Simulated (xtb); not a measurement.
A run for xtb: GFN1-xTB on C5H5NO (SMILES O=c1cccc[nH]1).

```
$ xtb mol.xyz --gfn 1 --sp --chrg 0 --uhf 0
12

O      2.63113869     0.34730828     0.09679451
C      1.41531381     0.23831751     0.05271785
C      0.44557887     1.31217185     0.03238763
C     -0.89027718     1.06500281    -0.01762298
C     -1.39928499    -0.26189553    -0.05242200
C     -0.50930680    -1.28614159    -0.03427054
N      0.82522992    -1.03758120     0.01571368
H      0.84300503     2.31640214     0.05915224
H     -1.58623810     1.89513505    -0.03151391
H     -2.45892389    -0.45993918    -0.09212007
H     -0.80112404    -2.32668780    -0.05781606
H      1.48478866    -1.80209234     0.02909965
```

Program output:

```
[...]
           -------------------------------------------------
          |                Calculation Setup                |
           -------------------------------------------------



           -------------------------------------------------
          |                 G F N 1 - x T B                 |
           -------------------------------------------------

        Reference                      10.1021/acs.jctc.7b00118
      * Hamiltonian:
        H0-scaling (s, p, d)           1.850000    2.250000    2.000000
        zeta-weighting                 0.000000
      * Dispersion:
        s8                             2.400000
        a1                             0.630000
        a2                             5.000000
        s9                             0.000000
      * Repulsion:
        kExp                           1.500000
        rExp                           1.000000
      * Coulomb:
        alpha                          2.000000
        third order                    atomic
        anisotropic                    false
      * Halogen bond correction:
        rad-scale                      1.300000
        damping                        0.440000


          ...................................................
          :                      SETUP                      :
          :.................................................:
          :  # basis functions                  38          :
          :  # atomic orbitals                  38          :
          :  # shells                           24          :
          :  # electrons                        36          :
          :  # halogen bonds                     0          :
          :  max. iterations                   250          :
          :  Hamiltonian                  GFN1-xTB          :
          :  restarted?                      false          :
          :  GBSA solvation                  false          :
          :  PC potential                    false          :
          :  electronic temp.          300.0000000     K    :
          :  accuracy                    1.0000000          :
          :  -> integral cutoff          0.2500000E+02      :
          :  -> integral neglect         0.1000000E-07      :
          :  -> SCF convergence          0.1000000E-05 Eh   :
          :  -> wf. convergence          0.2000000E-04 e    :
          :  Broyden damping             0.4000000          :
          :  net charge                          0          :
          :  unpaired electrons                  0          :
          ...................................................

 iter      E             dE          RMSdq      gap      omega  full diag
   1    -21.3264413 -0.213264E+02  0.934E+00    3.69       0.0  T
   2    -21.4273765 -0.100935E+00  0.551E+00    3.23       1.0  T
   3    -21.4232091  0.416747E-02  0.169E+00    3.36       1.0  T
   4    -21.4322196 -0.901050E-02  0.134E-01    3.29       1.0  T
   5    -21.4324413 -0.221739E-03  0.382E-02    3.29       1.0  T
   6    -21.4324518 -0.105138E-04  0.760E-03    3.29       3.8  T
   7    -21.4324522 -0.436711E-06  0.165E-03    3.29      17.5  T
   8    -21.4324523 -0.158056E-07  0.626E-04    3.29      46.1  T
   9    -21.4324523 -0.943903E-09  0.158E-04    3.29     182.4  T
  10    -21.4324523 -0.950173E-10  0.775E-05    3.29     372.4  T

   *** convergence criteria satisfied after 10 iterations ***

         #    Occupation            Energy/Eh            Energy/eV
      -------------------------------------------------------------
         1        2.0000           -0.8202618             -22.3205
       ...           ...                  ...                  ...
        12        2.0000           -0.5430751             -14.7778
        13        2.0000           -0.5203260             -14.1588
        14        2.0000           -0.5108276             -13.9003
        15        2.0000           -0.5037144             -13.7068
        16        2.0000           -0.4808960             -13.0858
        17        2.0000           -0.4385883             -11.9346
        18        2.0000           -0.4226400             -11.5006 (HOMO)
        19                         -0.3016963              -8.2096 (LUMO)
        20                         -0.2528520              -6.8805
        21                         -0.1591200              -4.3299
        22                         -0.1363083              -3.7091
        23                         -0.1198513              -3.2613
       ...                                ...                  ...
        38                          0.7338161              19.9682
      -------------------------------------------------------------
                  HL-Gap            0.1209437 Eh            3.2910 eV
             Fermi-level           -0.3621682 Eh           -9.8551 eV

 SCC (total)                   0 d,  0 h,  0 min,  0.015 sec
 SCC setup                      ...        0 min,  0.000 sec (  0.940%)
 Dispersion                     ...        0 min,  0.000 sec (  0.478%)
 classical contributions        ...        0 min,  0.000 sec (  0.201%)
 integral evaluation            ...        0 min,  0.004 sec ( 25.397%)
 iterations                     ...        0 min,  0.004 sec ( 24.898%)
 molecular gradient             ...        0 min,  0.007 sec ( 46.457%)
 printout                       ...        0 min,  0.000 sec (  1.538%)

         :::::::::::::::::::::::::::::::::::::::::::::::::::::
         ::                     SUMMARY                     ::
         :::::::::::::::::::::::::::::::::::::::::::::::::::::
         :: total energy             -21.149985112274 Eh    ::
         :: gradient norm              0.015371729542 Eh/a0 ::
         :: HOMO-LUMO gap              3.291046660765 eV    ::
         ::.................................................::
         :: SCC energy               -21.432452266496 Eh    ::
         :: -> electrostatic           0.071875956245 Eh    ::
         :: repulsion energy           0.287278627768 Eh    ::
         :: dispersion energy         -0.004811473546 Eh    ::
         :: halogen bond corr.         0.000000000000 Eh    ::
         :: add. restraining           0.000000000000 Eh    ::
         :: total charge              -0.000000000000 e     ::
         :::::::::::::::::::::::::::::::::::::::::::::::::::::

           -------------------------------------------------
          |                Property Printout                |
           -------------------------------------------------

    * Orbital Energies and Occupations

         #    Occupation            Energy/Eh            Energy/eV
      -------------------------------------------------------------
         1        2.0000           -0.8202618             -22.3205
       ...           ...                  ...                  ...
         6        2.0000           -0.6434180             -17.5083
         7        2.0000           -0.6125758             -16.6690
         8        2.0000           -0.5880309             -16.0011
         9        2.0000           -0.5756179             -15.6634
        10        2.0000           -0.5741709             -15.6240
        11        2.0000           -0.5595079             -15.2250
        12        2.0000           -0.5430751             -14.7778
        13        2.0000           -0.5203260             -14.1588
        14        2.0000           -0.5108276             -13.9003
        15        2.0000           -0.5037144             -13.7068
        16        2.0000           -0.4808960             -13.0858
        17        2.0000           -0.4385883             -11.9346
        18        2.0000           -0.4226400             -11.5006 (HOMO)
        19                         -0.3016963              -8.2096 (LUMO)
Note: The following floating-point exceptions are signalling: IEEE_DENORMAL
normal termination of xtb
        20                         -0.2528520              -6.8805
        21                         -0.1591200              -4.3299
        22                         -0.1363083              -3.7091
        23                         -0.1198513              -3.2613
        24                         -0.1094210              -2.9775
        25                         -0.0988438              -2.6897
        26                         -0.0814895              -2.2174
        27                          0.1219374               3.3181
        28                          0.1671872               4.5494
        29                          0.1744607               4.7473
       ...                                ...                  ...
        38                          0.7338161              19.9682
      -------------------------------------------------------------
                  HL-Gap            0.1209437 Eh            3.2910 eV
             Fermi-level           -0.3621682 Eh           -9.8551 eV

  Mulliken/CM5 charges         n(s)   n(p)   n(d)
     1O    -0.56420 -0.60532   1.725  4.839  0.000
     2C     0.45813  0.54884   0.987  2.555  0.000
     3C    -0.09102 -0.13648   1.069  3.022  0.000
     4C     0.00557 -0.04735   1.065  2.930  0.000
     5C    -0.08335 -0.13359   1.046  3.038  0.000
     6C     0.12149  0.13592   1.023  2.856  0.000
     7N    -0.27740 -0.62824   1.434  3.843  0.000
     8H     0.05952  0.11869   0.940  0.000  0.000
     9H     0.03873  0.09495   0.961  0.000  0.000
    10H     0.04289  0.09970   0.957  0.000  0.000
    11H     0.04092  0.10678   0.959  0.000  0.000
    12H     0.24874  0.44608   0.751  0.000  0.000

Wiberg/Mayer (AO) data.
largest (>0.10) Wiberg bond orders for each atom

 ---------------------------------------------------------------------------
     #   Z sym  total        # sym  WBO       # sym  WBO       # sym  WBO
 ---------------------------------------------------------------------------
     1   8 O    1.912 --     2 C    1.608     7 N    0.128
     2   6 C    3.901 --     1 O    1.608     3 C    1.133     7 N    1.066
     3   6 C    3.991 --     4 C    1.654     2 C    1.133     8 H    0.970
                             6 C    0.114
     4   6 C    3.993 --     3 C    1.654     5 C    1.255     9 H    0.973
     5   6 C    3.988 --     6 C    1.599     4 C    1.255    10 H    0.974
     6   6 C    3.952 --     5 C    1.599     7 N    1.220    11 H    0.972
                             3 C    0.114
     7   7 N    3.465 --     6 C    1.220     2 C    1.066    12 H    0.905
                             1 O    0.128
     8   1 H    1.000 --     3 C    0.970
     9   1 H    1.003 --     4 C    0.973
    10   1 H    1.000 --     5 C    0.974
    11   1 H    0.999 --     6 C    0.972
    12   1 H    0.949 --     7 N    0.905
 ---------------------------------------------------------------------------

Topologies differ in total number of bonds
Writing topology from bond orders to xtbtopo.mol

 dipole moment from electron density (au)
     X       Y       Z
  -1.7748  -1.0112  -0.0752  total (Debye):    5.195


           -------------------------------------------------
          | TOTAL ENERGY              -21.149985112274 Eh   |
          | GRADIENT NORM               0.015371729542 Eh/α |
          | HOMO-LUMO GAP               3.291046660765 eV   |
           -------------------------------------------------

------------------------------------------------------------------------
------------------------------------------------------------------------
 total:
 SCF:
```

The run finished.

Cost: about 0.05 core-seconds (a rough figure).
